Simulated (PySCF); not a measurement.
Computed with r2SCAN-D4/def2-TZVP (PySCF). All species are isolated molecules in the gas phase. 

Reference species (SMILES): `F[SiH](F)F` (neutral, multiplicity 1).

The dipole moment is 1.25 D.

Changed species: `F[Si](F)(F)Cl` (whole molecule; the reference has whole molecule).

### Question
Predict the effect on the dipole moment.

### Answer
the dipole moment decreases by 0.65 D, to 0.60 D.
